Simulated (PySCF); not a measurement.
Gas-phase reaction: GeCl2 + 2 F2 ⇌ GeF4 + Cl2

Method: PySCF energies (xtb for GFN2) plus ideal-gas RRHO corrections (1 bar). † marks an energy on the PBE0/def2-TZVP geometry and frequencies; other levels use their own. All species are closed-shell singlets. Ge: all electrons, no relativistic terms. The harmonic model lacks anharmonicity and excited electronic states, which grow with temperature; levels with a mode under 35 cm⁻¹ are left out.

```csv
level,"ΔE electronic, kJ","ΔH°(298 K), kJ","ΔS°(298 K), J/K","ΔG°(800 K), kJ"
GFN2-xTB,-704,-699,-158,-575
PBE/def2-TZVP†,-954,-948,-173,-811
PBE0/def2-QZVP†,-1031,-1025,-173,-888
LDA/def2-TZVP†,-1024,-1018,-173,-881
ωB97M-V/def2-TZVP†,-1027,-1021,-173,-884
ωB97X-V/def2-TZVP†,-1041,-1035,-173,-898
```
ΔH° is lowest at ωB97X-V/def2-TZVP† and highest at GFN2-xTB. No reference value is set beside these.
